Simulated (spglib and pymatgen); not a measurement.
Space group P6₃/mmc (No. 194); a = b = 3.3203 Å, c = 11.5854 Å, α = β = 90.00°, γ = 120.00°

| atom | site | symmetry | x | y | z |
|---|---|---|---|---|---|
| Nb | 4f | 3m. | 0.3333 | 0.6667 | 0.1000 |
| P | 2d | -6m2 | 0.6667 | 0.3333 | 0.2500 |
| C | 2a | -3m. | 0.0000 | 0.0000 | 0.0000 |

Problem. Decompose the zone-centre vibrations into irreducible representations and say which are IR or Raman active.

Solution. Point group 6/mmm, 8 atoms in the primitive cell, 24 modes. Γ = A1g + 2B1g + E1g + 2E2g + 3A2u + 2B2u + 3E1u + 2E2u. Acoustic: A2u + E1u. IR active: 2A2u + 2E1u. Raman active: A1g + E1g + 2E2g. Silent: 2B1g + 2B2u + 2E2u. (Labels as in phonopy's character tables, standard setting.)

Coordinates from mp-9987 of the Materials Project (computed, not measured). By spglib and pymatgen, symprec 0.01 Å.
